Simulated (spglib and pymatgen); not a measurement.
An unreduced description of a crystal follows.

```cif
data_Li4O6Te2
_chemical_formula_sum 'Li4 O6 Te2'
_space_group_name_H-M_alt 'P 1'
_space_group_IT_number 1
_cell_length_a 9.44504
_cell_length_b 13.61213
_cell_length_c 13.91269
_cell_angle_alpha 22.446
_cell_angle_beta 70.157
_cell_angle_gamma 90.000
loop_
_space_group_symop_operation_xyz
  'x, y, z'
loop_
_atom_site_label
_atom_site_type_symbol
_atom_site_fract_x
_atom_site_fract_y
_atom_site_fract_z
_atom_site_occupancy
Li1 Li 0.66684 0.83608 0.05949 1
Li2 Li 0.93710 0.51338 0.51897 1
Li3 Li 0.25200 0.51338 0.51897 1
Li4 Li 0.98174 0.83608 0.05949 1
O1 O 0.06822 0.60851 0.27165 1
O2 O 0.85062 0.74095 0.30681 1
O3 O 0.55064 0.74095 0.30681 1
O4 O 0.72729 0.57383 0.25349 1
O5 O 0.19155 0.77563 0.32497 1
O6 O 0.36820 0.60851 0.27165 1
Te1 Te 0.52431 0.47066 0.65945 1
Te2 Te 0.39453 0.87880 0.91901 1
```

What is the symmetry of this crystal? Give space group, standard cell and sites.

Monoclinic, point group 2/m, Pearson symbol mS24; the primitive cell holds 12 atoms. Sites, in one of the equivalent choices of origin:

Space group C2/m (No. 12); a = 5.0925 Å, b = 9.4450 Å, c = 13.0460 Å, α = 90.00°, β = 94.68°, γ = 90.00°

```tsv
atom	site	symmetry	x	y	z
Li	8j	1	0.2035	0.1575	0.0684
Te	4i	m	0.2310	0.5000	0.1662
O	4i	m	0.3688	0.0000	0.1366
O	8j	1	0.3250	0.3500	0.0838
```

The structure is the DFT-relaxed one (GGA, GGA+U or r2SCAN) of Materials Project entry mp-559554. Analysis: spglib and pymatgen, 0.01 Å.
